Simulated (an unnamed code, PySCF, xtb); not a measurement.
Gas-phase reaction in SMILES: CCC[S-] -> CC[CH-]S
Structures are relaxed separately at B3LYP-D3(BJ)/def2-TZVP in the unnamed code, one conformer each, not searched for the lowest. Frequencies are from the unnamed code or PySCF.

Wanted: isomerisation energy (enthalpy at 298 K, with B3LYP-D3(BJ) rigid-rotor harmonic-oscillator terms), in eV. Cores are frozen in the correlated levels unless marked. Spin-orbit coupling is left out. Non-relativistic. Anions need diffuse functions: aug- sets have them; def2-D sets add few; the other sets have none. Basis-set limits of correlation are two-point, X^-3; Hartree-Fock from the larger set. [CCSD(T)-MP2]/basis is that difference in the basis named.

```tsv
level	program	isomerisation energy (eV)
GFN2-xTB	xtb	___
PBE/def2-TZVPD	unnamed code	1.66
PBE-D3(BJ)/def2-TZVPD	unnamed code + dftd3	1.67
RI-MP2/CBS(aug-cc-pV(T+d)Z,aug-cc-pV(Q+d)Z)+[CCSD(T)-MP2]/aug-cc-pV(T+d)Z	unnamed code	___
```

Some entries are withheld; supply them.


- GFN2-xTB, isomerisation energy (eV): 1.85
- RI-MP2/CBS(aug-cc-pV(T+d)Z,aug-cc-pV(Q+d)Z)+[CCSD(T)-MP2]/aug-cc-pV(T+d)Z, isomerisation energy (eV): 1.81
